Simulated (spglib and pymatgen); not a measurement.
```xyz
32
Lattice="9.3957 0.0000 0.0000 0.0000 5.8356 0.0000 0.0000 0.0000 7.5860" Properties=species:S:1:pos:R:3 pbc="T T T"
Na     0.0473     4.3767     1.2589
Na     9.3484     1.4589     6.3271
Na     4.6506     1.4589     5.0519
Na     4.7451     4.3767     2.5341
V      2.5478     1.4589     0.8807
V      6.8479     4.3767     6.7053
V      2.1500     4.3767     4.6738
V      7.2457     1.4589     2.9123
F      8.0824     3.1384     7.2218
F      1.3133     2.6971     0.3642
F      6.0112     2.6971     3.4288
F      3.3845     3.1384     4.1572
F      3.3845     5.6149     4.1572
F      6.0112     0.2206     3.4288
F      1.3133     0.2206     0.3642
F      8.0824     5.6149     7.2218
F      6.5436     1.4589     1.3072
F      2.8521     4.3767     6.2789
F      7.5499     4.3767     5.1002
F      1.8458     1.4589     2.4859
F      5.7069     5.6651     6.2756
F      3.6887     0.1705     1.3105
F      8.3866     0.1705     2.4825
F      1.0091     5.6651     5.1035
F      1.0091     3.0883     5.1035
F      8.3866     2.7473     2.4825
F      3.6887     2.7473     1.3105
F      5.7069     3.0883     6.2756
F      3.1528     1.4589     6.7715
F      6.2429     4.3767     0.8146
F      1.5450     4.3767     2.9784
F      7.8507     1.4589     4.6076
```

Question: Reduce this cell to its standard setting and name the space group.

Answer: Orthorhombic, point group mmm, Pearson symbol oP32; the primitive cell holds 32 atoms. Sites, in one of the equivalent choices of origin:

Space group Pnma (No. 62); a = 9.3957 Å, b = 5.8356 Å, c = 7.5860 Å, α = 90.00°, β = 90.00°, γ = 90.00°

```tsv
atom	site	symmetry	x	y	z
Na	4c	.m.	0.0050	0.7500	0.1659
V	4c	.m.	0.2712	0.2500	0.1161
F	8d	1	0.1398	0.0378	0.0480
F	4c	.m.	0.1965	0.2500	0.3277
F	8d	1	0.3926	0.0292	0.1727
F	4c	.m.	0.1644	0.7500	0.3926
```

Structure: Materials Project mp-1120731, relaxed with DFT. (spglib and pymatgen; tolerance 0.01 Å.)
